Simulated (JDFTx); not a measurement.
Li2Pd(0001) slab cut from bulk Li2Pd (space group P6/mmm, indices of the conventional cell, lattice of the Materials Project entry mp-728, not re-optimised): 10 atoms in 7 planes, a 1x1 cell of 15.31 Å² (|a| = 4.205, |b| = 4.205 Å), 8.0 Å between the outermost planes, Pd outermost, slab composition Li6Pd4, cell height 24.0 Å, 6×6×1 k mesh, Fermi smearing 0.01 Ha, no spin polarisation. Whether this polymorph is the ambient one wasn't checked.

Computed with JDFTx (a modified build): PBE, GBRV ultrasoft potentials, plane waves to 20/100 Ha. Vacuum. The outer atoms relax from bulk positions, keeping the cell's symmetry; the lattice is not PBE's own optimum in this code, and that strain can shift the moves by a few hundredths of an ångström. Input:

```
lattice \
  7.9465253291 -3.9732626740 0.0000000000 \
  0.0000000000 6.8818928045 0.0000000000 \
  0.0000000000 0.0000000000 45.3534269910
coords-type Lattice
ion Li 0.6666666670 0.3333333330 -0.1116608330 0
ion Li 0.3333333330 0.6666666670 -0.1116608330 0
ion Li 0.6666666670 0.3333333330 0.0000000000 0
ion Li 0.3333333330 0.6666666670 0.0000000000 0
ion Li 0.6666666670 0.3333333330 0.1116608330 0
ion Li 0.3333333330 0.6666666670 0.1116608330 0
ion Pd 0.0000000000 0.0000000000 -0.1674912500 1
ion Pd 0.0000000000 0.0000000000 -0.0558304170 0
ion Pd 0.0000000000 0.0000000000 0.0558304170 0
ion Pd 0.0000000000 0.0000000000 0.1674912500 1
ion-species pseudo/li_pbe_v1.4.upf
ion-species pseudo/pd_pbe_v1.4.upf
elec-cutoff 20 100
elec-ex-corr gga-PBE
coulomb-interaction Slab 001
coulomb-truncation-embed 0 0 0
kpoint-folding 6 6 1
elec-smearing Fermi 0.01
lcao-params 10
elec-n-bands 57
electronic-scf nIterations 100 energyDiffThreshold 1e-07
ionic-minimize nIterations 10 energyDiffThreshold 1e-5 knormThreshold 4e-4
dump-name vac.$VAR
dump End State Ecomponents EigStats BandEigs Forces ElecDensity IonicPositions Fillings Kpoints Dtot
```

Problem. How far do the free atoms of the upper face move along the normal, and how much energy is released?

Solution. Pd (atom 10) -0.09 Å (positive: outward). The free energy falls by 0.049 eV per cell, 26 mJ/m².
